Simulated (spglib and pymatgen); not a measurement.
Space group P2₁/c (No. 14); a = 10.8992 Å, b = 5.8894 Å, c = 7.8905 Å, α = γ = 90.00°, β = 92.07°

| atom | site | symmetry | x | y | z |
|---|---|---|---|---|---|
| Pr | 4e | 1 | 0.6296 | 0.3678 | 0.3264 |
| Pr | 4e | 1 | 0.1422 | 0.3638 | 0.0335 |
| Si | 4e | 1 | 0.4226 | 0.3683 | 0.0345 |
| Si | 4e | 1 | 0.8579 | 0.1411 | 0.1261 |
| Pd | 4e | 1 | 0.0524 | 0.8999 | 0.1621 |
| Pd | 4e | 1 | 0.3309 | 0.3910 | 0.3214 |

Q: What layers does a cut along (100) meet, and what is the surface unit cell?

A: Surface mesh 5.889 Å × 7.891 Å, angle 90.0°, area 46.47 Å². The stacking repeats (up to a lateral shift) every 10.892 Å. Layers (atoms within 0.1 Å grouped), per mesh:

```json
[
 {"layer": "1", "height (Å)": "0.00", "atoms": "Pd2", "gap to next (Å)": "0.43"},
 {"layer": "2", "height (Å)": "0.43", "atoms": "Pr2", "gap to next (Å)": "0.57"},
 {"layer": "3", "height (Å)": "1.00", "atoms": "Si2", "gap to next (Å)": "1.69"},
 {"layer": "4", "height (Å)": "2.69", "atoms": "Si2", "gap to next (Å)": "0.57"},
 {"layer": "5", "height (Å)": "3.25", "atoms": "Pr2", "gap to next (Å)": "0.43"},
 {"layer": "6", "height (Å)": "3.68", "atoms": "Pd2", "gap to next (Å)": "2.06"},
 {"layer": "7", "height (Å)": "5.74", "atoms": "Pr2 Si2", "gap to next (Å)": "0.98"},
 {"layer": "8", "height (Å)": "6.72", "atoms": "Pd2", "gap to next (Å)": "1.14"},
 {"layer": "9", "height (Å)": "7.86", "atoms": "Pd2", "gap to next (Å)": "0.98"},
 {"layer": "10", "height (Å)": "8.84", "atoms": "Si2 Pr2", "gap to next (Å)": "2.06"}
]
```

Coordinates from mp-29565 of the Materials Project (computed, not measured). (spglib and pymatgen; tolerance 0.01 Å.)
